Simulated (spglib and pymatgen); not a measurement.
```cif
data_Ge8Se32Tl32
_chemical_formula_sum 'Tl32 Ge8 Se32'
_space_group_name_H-M_alt 'C2/c'
_space_group_IT_number 15
_space_group_name_Hall '-C 2yc'
_cell_length_a 12.05119
_cell_length_b 7.53034
_cell_length_c 25.41905
_cell_angle_alpha 90.000
_cell_angle_beta 100.433
_cell_angle_gamma 90.000
loop_
_atom_site_label
_atom_site_type_symbol
_atom_site_symmetry_multiplicity
_atom_site_Wyckoff_symbol
_atom_site_fract_x
_atom_site_fract_y
_atom_site_fract_z
_atom_site_occupancy
Tl1 Tl 8 f 0.19030 0.46430 0.00290 1
Tl2 Tl 8 f 0.11060 0.21680 0.32160 1
Tl3 Tl 8 f 0.19070 0.13410 0.16320 1
Tl4 Tl 4 a 0.00000 0.00000 0.00000 1
Tl5 Tl 4 e 0.00000 0.18000 0.75000 1
Ge1 Ge 8 f 0.06240 0.62080 0.12400 1
Se1 Se 8 f 0.19610 0.21880 0.58290 1
Se2 Se 8 f 0.01420 0.34710 0.07560 1
Se3 Se 8 f 0.39790 0.30140 0.11900 1
Se4 Se 8 f 0.34400 0.04160 0.28800 1
```

Task: Which lines does a powder of this crystal give with Fe Kα radiation (λ = 1.93735 Å)?

Result: Simulated powder pattern, Fe Kα, λ = 1.93735 Å (kinematic, ideal powder, no thermal factors, no anomalous dispersion; the 30 strongest lines at most, above 1 %, up to 2θ = 90°):

```json
[
 {"2θ (°)": "26.89", "I/Imax (%)": "43", "hkl": "(006)"},
 {"2θ (°)": "27.13", "I/Imax (%)": "14", "hkl": "(-1 1 5)"},
 {"2θ (°)": "30.00", "I/Imax (%)": "15", "hkl": "(-2 0 6)"},
 {"2θ (°)": "31.17", "I/Imax (%)": "48", "hkl": "(022)"},
 {"2θ (°)": "33.20", "I/Imax (%)": "24", "hkl": "(311)"},
 {"2θ (°)": "34.30", "I/Imax (%)": "100", "hkl": "(-3 1 4)"},
 {"2θ (°)": "34.83", "I/Imax (%)": "43", "hkl": "(312)"},
 {"2θ (°)": "34.96", "I/Imax (%)": "52", "hkl": "(024)"},
 {"2θ (°)": "35.34", "I/Imax (%)": "15", "hkl": "(-2 2 1)"},
 {"2θ (°)": "35.77", "I/Imax (%)": "19", "hkl": "(-2 2 2)"},
 {"2θ (°)": "36.29", "I/Imax (%)": "50", "hkl": "(-3 1 5)"},
 {"2θ (°)": "36.78", "I/Imax (%)": "19", "hkl": "(-2 2 3)"},
 {"2θ (°)": "36.97", "I/Imax (%)": "47", "hkl": "(313)"},
 {"2θ (°)": "37.58", "I/Imax (%)": "39", "hkl": "(025)+(-4 0 2)"},
 {"2θ (°)": "37.78", "I/Imax (%)": "84", "hkl": "(117)"},
 {"2θ (°)": "38.33", "I/Imax (%)": "30", "hkl": "(-2 2 4)"},
 {"2θ (°)": "39.20", "I/Imax (%)": "24", "hkl": "(-4 0 4)"},
 {"2θ (°)": "39.55", "I/Imax (%)": "36", "hkl": "(314)"},
 {"2θ (°)": "40.90", "I/Imax (%)": "25", "hkl": "(402)"},
 {"2θ (°)": "43.91", "I/Imax (%)": "17", "hkl": "(027)"},
 {"2θ (°)": "44.80", "I/Imax (%)": "18", "hkl": "(-3 1 8)"},
 {"2θ (°)": "47.51", "I/Imax (%)": "18", "hkl": "(028)"},
 {"2θ (°)": "47.76", "I/Imax (%)": "17", "hkl": "(132)"},
 {"2θ (°)": "48.29", "I/Imax (%)": "20", "hkl": "(-3 1 9)"},
 {"2θ (°)": "52.03", "I/Imax (%)": "19", "hkl": "(-3 1 10)+(-5 1 5)"},
 {"2θ (°)": "53.17", "I/Imax (%)": "14", "hkl": "(318)"},
 {"2θ (°)": "54.29", "I/Imax (%)": "26", "hkl": "(-3 3 2)"},
 {"2θ (°)": "54.42", "I/Imax (%)": "28", "hkl": "(330)"},
 {"2θ (°)": "55.42", "I/Imax (%)": "18", "hkl": "(0 0 12)"},
 {"2θ (°)": "59.91", "I/Imax (%)": "16", "hkl": "(-2 2 11)"}
]
```

Structure: Materials Project mp-1196396, relaxed with DFT. Worked out with spglib and pymatgen to 0.01 Å.
